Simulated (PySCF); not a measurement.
Gas-phase reaction: I₂ + 2 OH → 2 HOI

Energies from PySCF, thermal terms from the rigid-rotor harmonic-oscillator model, ideal gas at 1 bar. † marks an energy on the PBE0/def2-TZVP geometry and frequencies. CCSD(T) freezes the core. Open shells (unrestricted): OH (multiplicity 2, electronic degeneracy 4); the rest are closed-shell singlets. Spin-orbit splitting is ignored; it lowers the true energy and changes the entropy of OH. B3LYP is the form with VWN-RPA correlation. I: scalar-relativistic def2 core potential, no spin-orbit coupling. CCSD(T) isn't extrapolated to the basis-set limit; its ΔH°(298 K) is -191.8 kJ in def2-SVP and -244.5 kJ in def2-TZVPP. The harmonic model lacks anharmonicity and excited electronic states, which grow with temperature; levels with a mode under 35 cm⁻¹ are left out.

ΔH° and ΔS° at 298 K: B3LYP/def2-TZVP† -239 kJ, -119 J/K; CCSD(T)/def2-TZVPP† -244 kJ, -119 J/K; HF/def2-TZVP† -6 kJ, -119 J/K.

Problem. With the heat capacities included, give log10 K (1 bar) at 500, 1000, 1400, 1800, 2000 K from B3LYP/def2-TZVP†, CCSD(T)/def2-TZVPP†, HF/def2-TZVP†.

Solution. 
```tsv
T (K)	B3LYP/def2-TZVP†	CCSD(T)/def2-TZVPP†	HF/def2-TZVP†
500	18.7	19.2	-5.6
1000	6.0	6.3	-6.2
1400	2.4	2.6	-6.3
1800	0.4	0.5	-6.4
2000	-0.3	-0.2	-6.4
```
